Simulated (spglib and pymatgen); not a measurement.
**YCl: a form to analyse**

This cell was written in a non-standard basis with a shifted origin.

```
CELL_PARAMETERS angstrom
      0.00000     2.16401    -9.37913
     -3.74817     2.16401    -9.37913
      1.87408     1.08200     9.37913
ATOMIC_POSITIONS crystal
  Cl 0.99413 0.12054 0.02677
  Cl 0.55222 0.34149 0.46868
  Y  0.34074 0.94724 0.68017
  Y  0.20562 0.51480 0.81529
```

Question: Find the space group, the conventional cell and the occupied Wyckoff positions.

Answer: Trigonal, point group -3m, Pearson symbol hR4; the primitive cell holds 4 atoms. Sites, in one of the equivalent choices of origin:

Space group R-3m, hexagonal axes (No. 166); a = b = 3.7482 Å, c = 28.1374 Å, α = β = 90.00°, γ = 120.00°

```
atom  site  symmetry       x       y       z
----  ----  --------  ------  ------  ------
Y       6c        3m  0.0000  0.0000  0.2162
Cl      6c        3m  0.0000  0.0000  0.3895
```

Coordinates from mp-540884 of the Materials Project (computed, not measured). Worked out with spglib and pymatgen to 0.01 Å.
